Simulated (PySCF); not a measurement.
Gas-phase reaction: (H₂SiO)₃ + 4 OH ⇌ Si₂O(OH)₆ + SiH₄

Energies from PySCF, thermal terms from the rigid-rotor harmonic-oscillator model, ideal gas at 1 bar. † marks an energy on the PBE0/def2-TZVP geometry and frequencies; other levels use their own. MP2 and CCSD(T) freeze the core. 6-31G* has spherical d functions here. Open shells (unrestricted): OH (multiplicity 2); the rest are closed-shell singlets. Spin-orbit splitting is ignored; it lowers the true energy and changes the entropy of OH. B3LYP is the form with VWN-RPA correlation. (H₂SiO)₃, Si₂O(OH)₆: computed as isolated molecules; such fragments, hydroxides, amides, oligomers or adducts are transient or little studied in the gas. MP2 isn't extrapolated to the basis-set limit. CCSD(T) isn't extrapolated to the basis-set limit.

```tsv
level	ΔH°(298 K), kJ
B3LYP/6-31G*	___
B3LYP/def2-TZVP†	-1306
BLYP/def2-TZVP†	-1308
CCSD(T)/def2-SVP†	-1274
M06-2X/def2-TZVP†	-1399
MP2/def2-TZVPP†	-1452
PBE0/def2-TZVP	___
r2SCAN/def2-TZVP†	___
LDA/def2-TZVP†	___
```

Task: Complete the blanks.

Result: 
- B3LYP/6-31G*, ΔH°(298 K), kJ: -1287
- PBE0/def2-TZVP, ΔH°(298 K), kJ: -1335
- r2SCAN/def2-TZVP†, ΔH°(298 K), kJ: -1342
- LDA/def2-TZVP†, ΔH°(298 K), kJ: -1657
